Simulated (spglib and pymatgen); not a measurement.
```
Tl2MoO4
1.0
    6.18204     0.00000     0.00000
   -3.09102     5.35380     0.00000
    0.00000     0.00000     8.30991
Tl Mo O
4 2 8
Direct
  0.33333   0.66667   0.31977
  0.66667   0.33333   0.68023
  0.00000   0.00000   0.50000
  0.00000   0.00000   0.00000
  0.66667   0.33333   0.18333
  0.33333   0.66667   0.81667
  0.17845   0.35690   0.74304
  0.82155   0.64310   0.25696
  0.64310   0.82155   0.74304
  0.35690   0.17845   0.25696
  0.17845   0.82155   0.74304
  0.82155   0.17845   0.25696
  0.66667   0.33333   0.96977
  0.33333   0.66667   0.03023
```

Compute the reciprocal basis b1, b2, b3 (a_i·b_j = 2π δ_ij).

rows in 1/Å:
```
1.0164  0.5868  0.0000
0.0000  1.1736  0.0000
0.0000  0.0000  0.7561
```

Zone volume 0.9019 Å⁻³.

How many irreducible k-points remain of a Γ-centred 6×6×4 mesh, with time reversal?

24 of 144.

Give a standard band path and its points in this reciprocal basis.

One answer among several that fit: the path of Hinuma et al. (seekpath, lattice type hP2): Γ–M, M–K, K–Γ, Γ–A, A–L, L–H, H–A, L–M, H–K.

```csv
point,k1,k2,k3
Γ,0.0000,0.0000,0.0000
M,0.5000,0.0000,0.0000
K,0.3333,0.3333,0.0000
A,0.0000,0.0000,0.5000
L,0.5000,0.0000,0.5000
H,0.3333,0.3333,0.5000
```

The structure is the DFT-relaxed one (GGA, GGA+U or r2SCAN) of Materials Project entry mp-558755. Worked out with spglib and pymatgen to 0.01 Å.
